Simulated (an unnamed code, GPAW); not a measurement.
# An In chain with two Pd atoms in line: relaxation, then transmission at several levels, part 2 of 4

Aim: the conductance of an In chain with two Pd atoms in line after relaxation, and whether geometry, basis or functional moves it most.

GPAW 26.7.0 and the unnamed code; unnamed-code plane waves; relaxation of the junction with the lead ends held; PAW set soft_1 (the session's first sound run).

So far. Step 2 (Relaxation): The relaxation lowered the energy of the cell by 0.644 eV.

**3. Plane waves, PBE**

Plane waves give the reference curve, free of the bias of atom-centred orbitals.

This step: unnamed-code plane waves; Landauer transmission by layers, zero bias; PAW set soft_1 (unnamed code).

input.yaml

```yaml
crystal:
  lattice:
    - [9.0, 0.0, 0.0]
    - [0.0, 9.0, 0.0]
    - [0.0, 0.0, 40.3244]
  atoms:
    - { symbol: In, position: [0.5, 0.5, 0.0365783496] }
    - { symbol: In, position: [0.5, 0.5, 0.1097350488] }
    - { symbol: In, position: [0.5, 0.5, 0.1828917479] }
    - { symbol: In, position: [0.5, 0.5, 0.2560484471] }
    - { symbol: In, position: [0.5690293457, 0.4786773053, 0.3336692949] }
    - { symbol: In, position: [0.5295270689, 0.4580297859, 0.4223522876] }
    - { symbol: Pd, position: [0.5811192164, 0.3944982156, 0.4818769195] }
    - { symbol: Pd, position: [0.4545411439, 0.5513269239, 0.528160999] }
    - { symbol: In, position: [0.4946487186, 0.5016010247, 0.588532394] }
    - { symbol: In, position: [0.5488428302, 0.4169723426, 0.6688580292] }
    - { symbol: In, position: [0.5, 0.5, 0.7439515529] }
    - { symbol: In, position: [0.5, 0.5, 0.8171082521] }
    - { symbol: In, position: [0.5, 0.5, 0.8902649512] }
    - { symbol: In, position: [0.5, 0.5, 0.9634216504] }
kpoints:
  mp_grid: { grid: [1, 1, 2] }
hamiltonian:
  xc: pbe
  pseudopotentials: { kind: paw, paw: { folder: soft_1 } }
scf:
  occupations: { method: fermi_dirac, width: 0.1 }
output:
  transmission:
    leads: [[0, 1]]
    e_range: [-2, 2]
    de: 0.025
    kmesh: [1, 1]
    reduced_basis: true
  write_potential: true
  write_density: true
  volumetric_format: npy
```

Launch:

```bash
dft run input.yaml --threads 4 --pin off --max-ram 8192MiB --backend cpu --events-out ev --progress --plain --runs-dir out
```

Numbers of over 12 decimals in the logs are rounded to 6 here.

The log of the run:

```text
[...]
Crystal: 14 atoms, lattice volume = 3266.276 Å³
Basis set: ecut = 420 eV, 63779 PW (Γ)
Bands: 116, of which v1, the nominal top of the filled ones, is band 96 counted from 1 (95 counted from 0)
Symmetry: 1 space group operations
[...]
k-points: 2
[...]
SCF iter   1: F=—  HF=-81105.868744 eV  |F-HF|=—  |Δ(HF+E_count)|=         —  Δρ=1.67e-2  dr2=2.52e1  ethr=3.10e-3  ⟨swp⟩=7.5  Hψ=915  notcnv=0
[...]
SCF iter  14: F=-81103.902712 eV  HF=-81103.902712 eV  |F-HF|=1.36e-8  |Δ(HF+E_count)|=   1.61e-8  Δρ=5.41e-7  dr2=3.11e-8  ethr=5.21e-11  ⟨swp⟩=8.0  Hψ=573  notcnv=0
SCF 1 converged in 14 iterations: F = -81103.902712 eV  dr2 = 3.11e-8
[...]
transmission: 50 of 300 steps passed
transmission: 100 of 300 steps passed
[...]
transmission: 300 of 300 steps passed
WARN: The output density's exchange-correlation potential varies sharply where the density is thin. Do not read a vacuum level from v_tot or v_xc, or from such a field of the output density. On a cell that repeats whose density bears no net charge and no dipole along the vacuum's axis use v_es (v_loc + v_h of the components); under efield.dipole_correction with no amplitude use v_es + v_field, which holds any externa [...]
SCF converged after 14 iterations
Free energy (F): -81103.902712 eV
[...]
Internal energy: -81103.070648 eV  (E = F + TS)
E sigma→0 (E₀):  -81103.486680 eV
Entropy (-TS):   -0.832064 eV (-59.433 meV/atom)
Fermi energy:    -1.882376 eV
[...]
--- Band table (eV) ---
  k-point 0: bands = [... 92 lower, -2.2083, -2.0256, -2.0141, -1.9199, -1.9093, -1.7576, -1.6823, -1.5930, ... 16 higher]
  k-point 1: bands = [... 92 lower, -2.0385, -2.0251, -1.9324, -1.9279, -1.8411, -1.8283, -1.7268, -1.5631, ... 16 higher]
--- Transmission ---
  basis      : 717 plane waves across, 50 finite elements along
  points     : 1, standing for a mesh of 1 x 1
  filling    : by the input's occupations and mesh, since the crystals that have channels conduct as metals do. If one of these is a semiconductor, that mesh has misplaced its level
  energies   : 161 from -2.000000 to 2.000000 eV about the Fermi level, 0.025000 eV apart; the leads are filled to 0.000000 eV, and channels, transmission and decay are at 0.000000 eV
  crystal 0  : In1, at the sites [0, 1], period 2.9500 Å, over 23.60 Å; its Hamiltonian steps by up to 17.2 meV
    offset         : up to 0.0000 Å between an atom of the period and one for which it stands
    filled         : 26.1 meV over the level at which it is neutral
    channels       : 3.000000e0 a spin
    conductance    : 2.8681e14 S/m² at 300 K; may be off by some 0.0 % by where its bands' edges are placed, 0.1 % from the distance to neutral
  junction   : crystal 0 to crystal 0, 0.00 to 37.37 Å
    transmission   : 9.816829e-1 a spin
    error estimate : 3.545922e-4 a spin from the reduction of the transverse basis, at the most 1.328607e-3 at -0.075000 eV
    conductance    : 9.3820e13 S/m² at 300 K (9.3817e13 on every other energy)
    error estimate : 0.0 % from the energy spacing and 0.0 % from band edges of the leads and from resonances (wavevectors taken as independent; lower de), 0.1 % from the reduction of the transverse basis, 0.9 % from the steps of its leads' Hamiltonians or their offsets (lay more layers), 0.5 % from the distance to neutral
    resistance     : 7.1724e-3 Ω µm² beyond half of each lead's own
```

It took 1.8 min on 4 threads of Arm Neoverse V1, shared host; peak memory 4 GiB.

Numbers from this step:

| Property | Result |
| --- | --- |
| free energy | -81103.9027 eV |
| lead level | 0 eV from the Fermi level |
| transmission at the Fermi level (one spin) | 0.9817 |
| open channels of the lead at the Fermi level (one spin) | 3 |
| step of the potential along the lead | 17.2 meV |
| offset of the lead | 0 Å |
| filling of the lead less its bulk value, in size | 26.1 meV |
| conductance | 0.9808 G₀ |

One spin. The transmission, zone mean by energy, zero at the Fermi level:

```tsv
energy (eV)	transmission, zone mean
-2.000	0.238
-1.900	0
-1.800	0
-1.700	0
-1.600	0
-1.500	0
-1.400	0
-1.300	0
-1.200	0.0301
-1.100	0.0464
-1.000	0.332
-0.950	0.848
-0.900	0.578
-0.800	0.0509
-0.700	0.107
-0.600	0.908
-0.575	0.979
-0.500	0.793
-0.400	0.615
-0.300	0.559
-0.200	0.632
-0.100	0.999
0.000	0.982
0.100	0.958
0.200	0.933
0.300	0.906
0.400	0.882
0.500	0.867
0.600	0.865
0.700	0.873
0.800	0.891
0.900	0.924
1.000	0.991
1.100	1.12
1.200	1.32
1.300	1.58
1.400	1.80
1.475	1.86
1.500	1.86
1.600	1.77
1.700	1.61
1.800	1.41
1.900	1.24
2.000	1.13
```

One spin. The open channels, zone mean by energy, zero at the Fermi level:

```tsv
energy (eV)	open channels, zone mean
-2.000	1
-1.800	0
-1.600	0
-1.400	0
-1.200	1
-1.000	1
-0.800	1
-0.600	1
-0.400	1
-0.200	1
0.000	3
0.200	3
0.400	3
0.600	3
0.800	3
1.000	3
1.200	3
1.400	3
1.600	3
1.800	3
2.000	3
```

Crystal 0, spin -, k parallel (0, 0); distinct values, listed up to 1.5 1/Å. Im kz of the slowest decaying states against energy, zero at the Fermi level:

```tsv
energy (eV)	decay 1 (Å⁻¹)	decay 2 (Å⁻¹)	decay 3 (Å⁻¹)	decay 4 (Å⁻¹)
-2.000	0.629	0.629	1.10	1.22
-1.800	0.0357	0.595	0.595	1.08
-1.600	0.0399	0.559	0.559	1.05
-1.400	0.0315	0.520	0.520	1.03
-1.200	0.476	0.477	0.999	1.13
-1.000	0.428	0.429	0.972	1.11
-0.800	0.373	0.374	0.944	1.08
-0.600	0.308	0.308	0.915	1.06
-0.400	0.223	0.223	0.885	1.03
-0.200	0.0611	0.0629	0.854	1.01
0.000	0.822	0.979	1.10	1.10
0.200	0.788	0.951	1.08	1.08
0.400	0.753	0.923	1.05	1.05
0.600	0.717	0.894	1.03	1.03
0.800	0.679	0.863	1.01	1.01
1.000	0.638	0.832	0.982	0.982
1.200	0.594	0.799	0.957	0.957
1.400	0.547	0.765	0.931	0.931
1.600	0.496	0.730	0.903	0.904
1.800	0.439	0.692	0.872	0.876
2.000	0.373	0.653	0.840	0.847
```

Crystal 0, spin -, k parallel (0, 0). The Re kz of states that move upwards by energy, zero at the Fermi level:

```tsv
energy (eV)	channel 1 (Å⁻¹)	channel 2 (Å⁻¹)	channel 3 (Å⁻¹)
-2.000	1.06	-	-
-1.900	-	-	-
-1.800	-	-	-
-1.700	-	-	-
-1.600	-	-	-
-1.500	-	-	-
-1.400	-	-	-
-1.300	-	-	-
-1.200	-1.04	-	-
-1.100	-1.03	-	-
-1.000	-1.01	-	-
-0.900	-1.00	-	-
-0.800	-0.989	-	-
-0.700	-0.978	-	-
-0.600	-0.967	-	-
-0.500	-0.957	-	-
-0.400	-0.946	-	-
-0.300	-0.936	-	-
-0.200	-0.926	-	-
-0.100	-0.916	0.138	0.139
0.000	-0.907	0.206	0.206
0.100	-0.897	0.257	0.257
0.200	-0.888	0.299	0.299
0.300	-0.878	0.336	0.337
0.400	-0.869	0.370	0.370
0.500	-0.860	0.401	0.401
0.600	-0.851	0.430	0.430
0.700	-0.842	0.458	0.458
0.800	-0.833	0.484	0.484
0.900	-0.824	0.509	0.509
1.000	-0.815	0.532	0.533
1.100	-0.806	0.555	0.556
1.200	-0.797	0.578	0.578
1.300	-0.789	0.599	0.600
1.400	-0.780	0.620	0.621
1.500	-0.771	0.641	0.641
1.600	-0.763	0.661	0.661
1.700	-0.754	0.681	0.681
1.800	-0.746	0.700	0.700
1.900	-0.738	0.719	0.719
2.000	-0.729	0.738	0.738
```

The electrostatic potential energy of an electron (with the applied field's), less the Fermi level, planar mean oscillates, so the rows of the table below give means over windows of 2.99 Å about each position, cut where the curve ends. Its maxima inside the range that stand out by 2 % of the span (Å: eV): 3.0: 3.28, 6.0: 3.28, 8.8: 3.23, 11.8: 3.11, 15.4: 3.17, 18.4: 3.53, 20.3: 3.47, 22.4: 3.60, 25.2: 3.14, 28.5: 3.13, 31.5: 3.23, 34.4: 3.27, 37.3: 3.28. Its minima: 1.5: 1.62, 4.5: 1.63, 7.3: 1.62, 10.3: 1.50, 13.4: 1.26, 17.0: 1.54, 19.4: 2.27, 21.4: 2.32, 23.7: 1.58, 27.0: 1.35, 30.0: 1.52, 33.0: 1.62, 35.8: 1.63, 38.8: 1.63.

The electrostatic potential energy of an electron (with the applied field's), less the Fermi level, planar mean by z; means over each step:

```tsv
z (Å)	electrostatic potential energy of an electron (with the applied field's), less the Fermi level, planar mean (eV)
1.50	2.50
4.49	2.50
7.48	2.49
10.46	2.38
13.46	2.19
16.45	2.44
19.44	3.00
22.43	2.65
25.42	2.44
28.41	2.34
31.40	2.42
34.38	2.48
37.38	2.48
```

The valence density, planar mean oscillates, so the rows of the table below give means over windows of 2.99 Å about each position, cut where the curve ends. Its maxima inside the range that stand out by 2 % of the span (Å: e/Å³): 1.5: 0.140, 4.5: 0.139, 7.3: 0.139, 10.3: 0.140, 13.4: 0.139, 17.0: 0.138, 19.4: 0.218, 21.4: 0.216, 23.7: 0.138, 27.0: 0.138, 30.0: 0.140, 33.0: 0.139, 35.8: 0.139, 38.8: 0.140. Its minima: 3.0: 0.0117, 5.8: 0.0119, 8.8: 0.0119, 11.9: 0.00973, 15.2: 0.00605, 18.2: 0.0192, 20.3: 0.0365, 22.6: 0.0186, 25.4: 0.00847, 28.5: 0.0109, 31.5: 0.0119, 34.5: 0.0119, 37.3: 0.0117.

The valence density, planar mean by z; means over each step:

```tsv
z (Å)	valence density, planar mean (e/Å³)
1.50	0.0538
4.49	0.0539
7.48	0.0539
10.46	0.0535
13.46	0.0524
16.45	0.0511
19.44	0.0916
22.43	0.0959
25.42	0.0421
28.41	0.0520
31.40	0.0555
34.38	0.0555
37.38	0.0555
```

T at the Fermi level is 0.982 of 3 open channels a spin.

(Continued in part 3 of 4.)

[Logs are printed without paths, hosts, clocks, repeated set-up lines and the standing remarks that a program may print on its own settings, such as how far it seeks lower states.]

[Hosts, paths, dates, database ids (printed as entryN), source tags and the programs' standing remarks are cut or masked in the printed files.]
